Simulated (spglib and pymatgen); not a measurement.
Space group P6₃/mmc (No. 194); a = b = 5.789 Å, c = 4.776 Å, α = β = 90.00°, γ = 120.00°

```json
[
 {"atom": "Mg", "site": "2d", "symmetry": "-6m2", "x": "0.6667", "y": "0.3333", "z": "0.2500"},
 {"atom": "Au", "site": "6h", "symmetry": "mm2", "x": "0.1679", "y": "0.3358", "z": "0.2500"}
]
```

In the conventional cell, repeated periodically, the Au atom at (0.1679, 0.3358, 0.2500) of the first cell is removed; no atom relaxes.

### Question
Which space group has the crystal after this change?

### Answer
Orthorhombic, point group mm2 (order 4, from 24), Pearson symbol oS14. Sites in one of the equivalent settings:

Space group Amm2 (No. 38); a = 4.776 Å, b = 5.789 Å, c = 10.026 Å, α = β = γ = 90.00°

| atom | site | symmetry | x | y | z |
|---|---|---|---|---|---|
| Mg | 2a | mm2 | 0.0000 | 0.0000 | 0.6667 |
| Mg | 2b | mm2 | 0.5000 | 0.5000 | 0.8333 |
| Au | 2b | mm2 | 0.5000 | 0.5000 | 0.3321 |
| Au | 4e | m.. | 0.5000 | 0.2518 | 0.0839 |
| Au | 4d | m.. | 0.0000 | 0.2482 | 0.4161 |

Structure: Materials Project mp-864935, relaxed with DFT. By spglib and pymatgen, symprec 0.01 Å.
